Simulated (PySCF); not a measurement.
Gas-phase reaction: CH3SiHCl2 + C → SiCl2 + C2H4

Method: PySCF energies plus ideal-gas RRHO corrections (1 bar). † marks an energy on the PBE0/def2-TZVP geometry and frequencies; other levels use their own. MP2 and CCSD(T) freeze the core. 6-31G* has spherical d functions here. Open shells (unrestricted): C (multiplicity 3); the rest are closed-shell singlets. Spin-orbit splitting is ignored; it lowers the true energy and changes the entropy of C. MP2 isn't extrapolated to the basis-set limit. CCSD(T) isn't extrapolated to the basis-set limit.

| level | ΔH°(298 K), kJ |
|---|---|
| CCSD(T)/def2-SVP† | -427 |
| HF/6-31G* | [?] |
| MP2/def2-SVP† | [?] |
| PBE/def2-SVP | -502 |
| PBE/def2-TZVP† | [?] |
| PBE0/def2-QZVP† | -450 |
| PBE0/def2-TZVP | -449 |
| LDA/def2-TZVP† | [?] |

What belongs in the gaps?


- HF/6-31G*, ΔH°(298 K), kJ: -253
- MP2/def2-SVP†, ΔH°(298 K), kJ: -426
- PBE/def2-TZVP†, ΔH°(298 K), kJ: -492
- LDA/def2-TZVP†, ΔH°(298 K), kJ: -535
